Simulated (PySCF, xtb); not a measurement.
Si(H)2(I)2 anion (H₂I₂Si), SMILES I[SiH2]I (connectivity only; charge and spin as stated), charge -1, multiplicity 2.

Harmonic wavenumbers (cm⁻¹) from GFN2-xTB run with xtb at its own minimum, in rising order: 88, 130, 146, 201, 725, 798, 844, 2242, 2254.

Task: What does PBE-D3(BJ)/def2-SVPD in PySCF 2.14.0 give at its own minimum? (The exact figures need the calculation; the answer reports its results.)

Result: 72, 134, 166, 225, 661, 708, 853, 2052, 2086. Paired by order, the mean absolute difference is 65 cm⁻¹ and the zero-point energies are 10.6 and 9.9 kcal/mol.
